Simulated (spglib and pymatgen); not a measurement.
Space group Cmcm (No. 63); a = 3.814 Å, b = 11.121 Å, c = 7.165 Å, α = β = γ = 90.00°

```tsv
atom	site	symmetry	x	y	z
Y	4c	m2m	0.0000	0.5462	0.2500
Si	4c	m2m	0.0000	0.2679	0.2500
Ru	8f	m..	0.0000	0.1641	0.5570
C	4a	2/m..	0.0000	0.0000	0.0000
```

All Y atoms are moved by 0.15 Å along [010], the rest is kept.

Q: What space group results, and how do the sites split?

A: Orthorhombic, point group mm2 (order 4, from 8), Pearson symbol oS20. (No energy is implied.) Sites in one of the equivalent settings:

Space group Amm2 (No. 38); a = 7.165 Å, b = 3.814 Å, c = 11.121 Å, α = β = γ = 90.00°

| atom | site | symmetry | x | y | z |
|---|---|---|---|---|---|
| Y | 2b | mm2 | 0.5000 | 0.5000 | 0.9673 |
| Y | 2a | mm2 | 0.0000 | 0.0000 | 0.5597 |
| Si | 2b | mm2 | 0.5000 | 0.5000 | 0.2321 |
| Si | 2a | mm2 | 0.0000 | 0.0000 | 0.2679 |
| Ru | 4c | .m. | 0.3070 | 0.0000 | 0.1641 |
| Ru | 4c | .m. | 0.1930 | 0.0000 | 0.8359 |
| C | 4c | .m. | 0.2500 | 0.0000 | 0.0000 |

The structure is the DFT-relaxed one (GGA, GGA+U or r2SCAN) of Materials Project entry mp-1205712. Worked out with spglib and pymatgen to 0.01 Å.
